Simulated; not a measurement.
Breaking a bond: SiH, doublet.

Levels of theory: CASSCF(5,5)/cc-pVTZ.

The active space was taken from AVAS on the full valence shells. The lowest solution found at each distance is kept, so the active orbitals can change their character along the curve. Natural occupation numbers of the active orbitals:

| R / Å | occupations |
|---|---|
| 1.15 | 1.99 1.92 1.00 0.08 0.01 |
| 1.22 | 1.99 1.92 1.00 0.08 0.02 |
| 1.28 | 1.99 1.92 1.00 0.07 0.02 |
| 1.38 | 1.99 1.92 1.00 0.07 0.02 |
| 1.45 | 1.98 1.93 1.00 0.07 0.02 |
| 1.48 | 1.98 1.93 1.00 0.07 0.02 |
| 1.53 | 1.98 1.93 1.00 0.07 0.03 |
| 1.59 | 1.98 1.93 1.00 0.07 0.03 |
| 1.61 | 1.98 1.93 1.00 0.07 0.03 |
| 1.70 | 1.97 1.93 1.00 0.06 0.04 |
| 1.78 | 1.97 1.92 1.00 0.06 0.05 |
| 1.91 | 1.96 1.92 1.00 0.06 0.06 |
| 2.07 | 1.96 1.90 1.00 0.09 0.06 |
| 2.31 | 1.95 1.85 1.00 0.14 0.05 |
| 2.52 | 1.95 1.78 1.00 0.21 0.05 |
| 2.77 | 1.96 1.67 1.00 0.33 0.05 |
| 3.02 | 1.96 1.53 1.00 0.46 0.05 |
| 3.40 | 1.96 1.33 1.00 0.66 0.05 |
| 3.78 | 1.96 1.20 1.00 0.80 0.05 |
| 4.17 | 1.96 1.12 1.00 0.88 0.05 |
| 4.62 | 1.96 1.07 1.00 0.93 0.04 |
